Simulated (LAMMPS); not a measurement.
System: a symmetric tilt boundary about [001] in ZnSe (zinc blende), boundary plane (410).

Model: classical MD, pair style sw, file CdTeZnSeHgS0.sw, run in LAMMPS.

Σ17, energy 0.91 J/m² at 0 K; heated in steps, 60 ps sampled at each, free outer surfaces; steps at which the grains lost their order are left out.

```
T (K)  disordered width (Å)  disordered share in the grains
-----  --------------------  ------------------------------
900                     3.8                            0.00
1260                    4.2                            0.00
1440                    4.4                            0.01
1620                    ___                            0.02
1746                    ___                            0.04
```

Task: Some entries are withheld; supply them.

Result: 
- 1746, disordered width (Å): 4.9
- 1620, disordered width (Å): 4.6
